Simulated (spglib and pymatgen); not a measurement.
```
SmPd3S4
1.0
    6.70587     0.00000     0.00000
    0.00000     6.70587     0.00000
    0.00000     0.00000     6.70587
Sm Pd S
2 6 8
Direct
  0.50000   0.50000   0.50000
  0.00000   0.00000   0.00000
  0.50000   0.00000   0.75000
  0.50000   0.00000   0.25000
  0.75000   0.50000   0.00000
  0.25000   0.50000   0.00000
  0.00000   0.75000   0.50000
  0.00000   0.25000   0.50000
  0.75000   0.25000   0.75000
  0.25000   0.75000   0.25000
  0.25000   0.25000   0.25000
  0.75000   0.75000   0.75000
  0.25000   0.75000   0.75000
  0.75000   0.25000   0.25000
  0.75000   0.75000   0.25000
  0.25000   0.25000   0.75000
```

**Question.** Compute the reciprocal basis b1, b2, b3 (a_i·b_j = 2π δ_ij).

**Answer.** rows in 1/Å:
```
0.9370  0.0000  0.0000
0.0000  0.9370  0.0000
0.0000  0.0000  0.9370
```

Zone volume 0.8226 Å⁻³.

**Question.** Reduce the Γ-centred 8×8×8 Monkhorst–Pack mesh by symmetry and time reversal: how many points are left?

**Answer.** 35 of 512.

Structure: Materials Project mp-1106349, relaxed with DFT. (spglib and pymatgen; tolerance 0.01 Å.)
